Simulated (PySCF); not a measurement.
Gas-phase reaction: 3 H + 2 GeF2 → GeF3 + GeH3F

Computed with PySCF and rigid-rotor harmonic-oscillator thermochemistry at 1 bar. † marks an energy on the PBE0/def2-TZVP geometry and frequencies. Open shells (unrestricted): H (multiplicity 2), GeF3 (multiplicity 2); the rest are closed-shell singlets. Ge: all electrons, no relativistic terms. GeF3: computed as isolated molecules; such fragments, hydroxides, amides, oligomers or adducts are transient or little studied in the gas. The harmonic model lacks anharmonicity and excited electronic states, which grow with temperature; levels with a mode under 35 cm⁻¹ are left out.

ΔH° and ΔS° at 298 K: HF/def2-TZVP† -485 kJ, -334 J/K; M06-2X/def2-TZVP† -591 kJ, -334 J/K; PBE/def2-TZVP† -534 kJ, -334 J/K; r2SCAN/def2-TZVP† -593 kJ, -334 J/K; LDA/def2-TZVP† -629 kJ, -334 J/K.

Task: With the heat capacities included, give log10 K (1 bar) at 500, 800, 1400, 1600, 2000 K from HF/def2-TZVP†, M06-2X/def2-TZVP†, PBE/def2-TZVP†, r2SCAN/def2-TZVP†, LDA/def2-TZVP†.

Result: 
```csv
T (K),HF/def2-TZVP†,M06-2X/def2-TZVP†,PBE/def2-TZVP†,r2SCAN/def2-TZVP†,LDA/def2-TZVP†
500,33.0,44.1,38.1,44.3,48.0
800,13.7,20.6,16.8,20.7,23.0
1400,-0.3,3.7,1.5,3.7,5.1
1600,-2.6,0.8,-1.0,0.9,2.1
2000,-5.9,-3.1,-4.6,-3.1,-2.1
```
